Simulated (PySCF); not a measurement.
hydroxy(silylmethyl)silane (CH8OSi2), SMILES [SiH2](C[SiH3])O.

Geometry optimised at r2SCAN-D4/def2-SVP. Other conformers were not sampled.

These are TDDFT-PBE/def2-SVPD (PySCF) values and carry that method's errors.

Vertical excitations. The molecule is in vacuum.

| state | energy (eV) | λ (nm) | f | main pairs |
|---|---|---|---|---|
| S1 | 6.25 | 198 | 0.033 | HOMO→LUMO 99 % |
| S2 | 6.72 | 184 | 0.007 | HOMO→LUMO+1 97 % |
| S3 | 6.88 | 180 | 0.015 | HOMO−1→LUMO 97 % |
| S4 | 7.21 | 172 | 0.023 | HOMO−2→LUMO 97 % |
| S5 | 7.28 | 170 | 0.003 | HOMO−3→LUMO 99 % |
| S6 | 7.31 | 170 | 0.002 | HOMO−1→LUMO+1 57 %, HOMO→LUMO+2 42 % |
| S7 | 7.34 | 169 | 0.001 | HOMO→LUMO+2 56 %, HOMO−1→LUMO+1 41 % |
| S8 | 7.45 | 166 | 0.052 | HOMO→LUMO+3 92 % |
| S9 | 7.63 | 162 | 0.001 | HOMO→LUMO+4 97 % |
| S10 | 7.67 | 162 | 0.025 | HOMO−4→LUMO 62 %, HOMO−2→LUMO+1 34 % |
| T1 | 5.99 | 207 | 0 | HOMO→LUMO 99 % |
| T2 | 6.52 | 190 | 0 | HOMO→LUMO+1 99 % |
| T3 | 6.59 | 188 | 0 | HOMO−1→LUMO 99 % |
| T4 | 7.02 | 177 | 0 | HOMO−2→LUMO 93 % |
Triplets are in the Tamm–Dancoff approximation, which puts them higher than full response would, so one can lie above its singlet here.
